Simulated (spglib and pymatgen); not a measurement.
Simulated powder pattern, Cu Kα1, λ = 1.54056 Å (kinematic, ideal powder, no thermal factors, no anomalous dispersion; the 14 strongest lines at most, above 1 %, up to 2θ = 90°):

| 2θ (°) | I/Imax (%) |
|---|---|
| 25.12 | 100 |
| 26.18 | 49 |
| 26.44 | 27 |
| 26.99 | 23 |
| 27.05 | 36 |
| 28.04 | 19 |
| 31.08 | 37 |
| 32.32 | 25 |
| 34.54 | 44 |
| 35.49 | 44 |
| 41.12 | 32 |
| 44.80 | 19 |
| 46.82 | 29 |
| 48.51 | 22 |

### Question
To which candidate does the pattern belong?
A. Tb3InS6, P2₁2₁2 (No. 18), a = 13.4708 Å, b = 16.6584 Å, c = 3.8776 Å, α = β = γ = 90.00°
B. Tb3CrS6, Pnnm (No. 58), a = 13.3357 Å, b = 15.9706 Å, c = 3.7788 Å, α = β = γ = 90.00°
C. TbIn5Co, P4/mmm (No. 123), a = b = 4.5472 Å, c = 7.4632 Å, α = β = γ = 90.00°
D. Tb2HfS5, Pnma (No. 62), a = 11.5137 Å, b = 7.7537 Å, c = 7.2559 Å, α = β = γ = 90.00°

### Answer
A, Tb3InS6, P2₁2₁2 (No. 18), a = 13.4708 Å, b = 16.6584 Å, c = 3.8776 Å, α = β = γ = 90.00°

Other candidates: Tb3CrS6, DFT-relaxed, Materials Project mp-1208516; Tb2HfS5, DFT-relaxed, Materials Project mp-1199006; TbIn5Co, DFT-relaxed, Materials Project mp-1206209.

Structure: Materials Project mp-1204721, relaxed with DFT. Analysis: spglib and pymatgen, 0.01 Å.
